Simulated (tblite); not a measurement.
Br4Ge, charge +1, doublet, at a GFN2-xTB geometry (a state made from the parent by changing its charge; the spin is typed, not shown lowest); GFN1-xTB in tblite.

tblite was given this input:
```
$ tblite run mol.xyz --method gfn1 --charge 1 --spin 1 --efield 0,0,0.1 --json tblite.json --no-restart

# file mol.xyz
5

Br     2.05900087    -0.88279490     0.83418803
Ge    -0.00000000     0.00000000     0.00000000
Br    -1.14545384    -1.68953444    -1.24422264
Br    -1.36527273     0.70423588     1.83160129
Br     0.45172569     1.86809346    -1.42156668
```

Task: Predict the main parts of the log of this tblite run.

Result: 
```
xTB calculator
 | screened Coulomb repulsion
 | Coulomb electrostatics
 |  * isotropic Klopman-Ohno-Mataga-Nishimoto electrostatics
 |  * onsite third-order electrostatics
 | DFT-D3(BJ) dispersion correction
 | Interactions (1)
 | [1] electric field

halogen bonding energy    0.0000000000000E+00 Eh
repulsion energy          1.9123552611349E-02 Eh
dispersion energy        -3.6518789526814E-03 Eh
interaction energy        0.0000000000000E+00 Eh
number of electrons       3.1000000000000E+01 e
integral cutoff           4.0000000000000E+01 bohr

------------------------------------------------------------
  cycle        total energy    energy error   density error
------------------------------------------------------------
      1     -16.48260413470  -1.6498076E+01   3.1411111E-01
      2     -14.98720984471   1.4953943E+00   5.9825224E-01
      3     -16.66504601894  -1.6778362E+00   1.9597592E-01
      4     -16.36065581544   3.0439020E-01   3.3900701E-01
      5     -16.64024147002  -2.7958565E-01   2.1185280E-01
      6     -16.61094830678   2.9293163E-02   2.0387186E-01
      7     -16.73664670197  -1.2569840E-01   1.2462093E-01
      8     -16.75154867250  -1.4901971E-02   1.1627026E-01
      9     -16.75344593773  -1.8972652E-03   1.1507486E-01
     10     -16.70436656345   4.9079374E-02   1.4738999E-01
     11     -16.69883447082   5.5320926E-03   1.5081819E-01
     12     -16.79185428108  -9.3019810E-02   8.5890912E-02
     13     -16.81468659866  -2.2832318E-02   6.3118727E-02
     14     -16.83722484050  -2.2538242E-02   2.6119519E-02
     15     -16.83781433352  -5.8949301E-04   2.4925796E-02
     16     -16.84155022819  -3.7358947E-03   8.9375053E-03
     17     -16.84034068795   1.2095402E-03   1.5764564E-02
     18     -16.84089056339  -5.4987543E-04   1.2982149E-02
     19     -16.84203331251  -1.1427491E-03   2.3428999E-03
     20     -16.84206066756  -2.7355050E-05   1.2476851E-03
     21     -16.84206716265  -6.4950866E-06   7.7967225E-04
     22     -16.84207121874  -4.0560953E-06   1.4367017E-04
     23     -16.84207133516  -1.1641454E-07   5.8845941E-05
     24     -16.84207134851  -1.3358477E-08   3.9339514E-05
     25     -16.84207135931  -1.0792444E-08   2.6501968E-06
------------------------------------------------------------

electronic energy        -1.6857543032965E+01 Eh
total energy             -1.6842071359307E+01 Eh

Post processing:
 | Mayer-Wiberg bond orders

[Info] JSON dump of results written to 'tblite.json'
```
